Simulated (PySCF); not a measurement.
Gas-phase reaction: Si2O2 + H2 + 6 OH → 2 Si(OH)4

Computed with PySCF and rigid-rotor harmonic-oscillator thermochemistry at 1 bar. † marks an energy on the PBE0/def2-TZVP geometry and frequencies; other levels use their own. 6-31G* has spherical d functions here. Open shells (unrestricted): OH (multiplicity 2); the rest are closed-shell singlets. Spin-orbit splitting is ignored; it lowers the true energy and changes the entropy of OH. B3LYP is the form with VWN-RPA correlation. Si2O2: computed as isolated molecules; such fragments, hydroxides, amides, oligomers or adducts are transient or little studied in the gas.

ωB97M-V/def2-TZVP† gives ΔH°(298 K) = -2446 kJ.

**Question.** What do PBE0/def2-TZVP, B3LYP/6-31G*, ωB97X-V/def2-TZVP† give?

**Answer.** PBE0/def2-TZVP: -2412 kJ; B3LYP/6-31G*: -2284 kJ; ωB97X-V/def2-TZVP†: -2450 kJ. For scale, ΔH°(298 K) is -2446 kJ at this level, -2450 kJ at ωB97X-V/def2-TZVP†, and runs from -3168 to -1765 kJ over the 20 levels computed.
